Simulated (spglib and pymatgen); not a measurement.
# CsFeI4: a form to analyse

```
CsFeI4
1.0
    7.37783     0.00000     0.00000
    0.00000    18.61025     0.00000
   -2.57704     0.00000     8.06118
Cs Fe I
4 4 16
Direct
  0.18171   0.36817   0.29795
  0.81829   0.63183   0.70205
  0.81829   0.86817   0.20205
  0.18171   0.13183   0.79795
  0.81190   0.12702   0.20289
  0.18810   0.87298   0.79711
  0.18810   0.62702   0.29711
  0.81190   0.37298   0.70289
  0.27037   0.94655   0.57518
  0.72963   0.05345   0.42482
  0.72963   0.44655   0.92482
  0.27037   0.55345   0.07518
  0.17098   0.34726   0.79640
  0.82902   0.65274   0.20360
  0.82902   0.84726   0.70360
  0.17098   0.15274   0.29640
  0.36398   0.74591   0.34868
  0.63602   0.25409   0.65132
  0.63602   0.24591   0.15132
  0.36398   0.75409   0.84868
  0.72826   0.44589   0.43326
  0.27174   0.55411   0.56674
  0.27174   0.94589   0.06674
  0.72826   0.05411   0.93326
```

**Question.** Compute the reciprocal basis b1, b2, b3 (a_i·b_j = 2π δ_ij).

**Answer.** rows in 1/Å:
```
0.8516  0.0000  0.2723
0.0000  0.3376  0.0000
0.0000  0.0000  0.7794
```

Zone volume 0.2241 Å⁻³.

**Question.** How many irreducible k-points remain of a Γ-centred 3×2×3 mesh, with time reversal?

**Answer.** 10 of 18.

Coordinates from mp-568620 of the Materials Project (computed, not measured). Worked out with spglib and pymatgen to 0.01 Å.
